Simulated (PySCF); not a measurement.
Gas-phase reaction: 3 In(CH3)2NH2 + 2 C4H6 (butadiene) + InCH3 = 4 In(CH3)3 + 3 HNC

Method: PySCF energies plus ideal-gas RRHO corrections (1 bar). † marks an energy on the PBE0/def2-TZVP geometry and frequencies. MP2 and CCSD(T) freeze the core. All species are closed-shell singlets. B3LYP is the form with VWN-RPA correlation. In: scalar-relativistic def2 core potential, no spin-orbit coupling. Methyl groups turn as free rotors in In(CH3)2NH2, In(CH3)3. In(CH3)2NH2, InCH3: computed as isolated molecules; such fragments, hydroxides, amides, oligomers or adducts are transient or little studied in the gas. MP2 isn't extrapolated to the basis-set limit; its ΔH°(298 K) is 274.1 kJ in def2-SVP and 303.9 kJ in def2-TZVPP. CCSD(T) isn't extrapolated to the basis-set limit. The harmonic model lacks anharmonicity and excited electronic states, which grow with temperature; levels with a mode under 35 cm⁻¹ are left out. Internal rotation in C4H6 (butadiene) is treated as a harmonic vibration of one conformer, which makes the entropy rough. Soft modes under 120 cm⁻¹ make the harmonic entropy rough for In(CH3)2NH2, In(CH3)3.

ΔH° and ΔS° at 298 K: B3LYP/def2-TZVP† 342 kJ, 153 J/K; CCSD(T)/def2-SVP† 280 kJ, 153 J/K; HF/def2-TZVP† 241 kJ, 153 J/K; M06-2X/def2-TZVP† 313 kJ, 153 J/K; MP2/def2-SVP† 274 kJ, 153 J/K; PBE/def2-TZVP† 369 kJ, 153 J/K.

Q: With the heat capacities included, give log10 K (1 bar) at 500, 600, 800, 1000, 2500 K from B3LYP/def2-TZVP†, CCSD(T)/def2-SVP†, HF/def2-TZVP†, M06-2X/def2-TZVP†, MP2/def2-SVP†, PBE/def2-TZVP†.

A: 
| T (K) | B3LYP/def2-TZVP† | CCSD(T)/def2-SVP† | HF/def2-TZVP† | M06-2X/def2-TZVP† | MP2/def2-SVP† | PBE/def2-TZVP† |
|---|---|---|---|---|---|---|
| 500 | -27.6 | -21.1 | -17.1 | -24.6 | -20.6 | -30.5 |
| 600 | -21.6 | -16.2 | -12.8 | -19.1 | -15.7 | -24.0 |
| 800 | -14.1 | -10.1 | -7.6 | -12.3 | -9.7 | -16.0 |
| 1000 | -9.7 | -6.4 | -4.4 | -8.2 | -6.2 | -11.1 |
| 2500 | 0.6 | 1.9 | 2.7 | 1.2 | 2.0 | 0.0 |
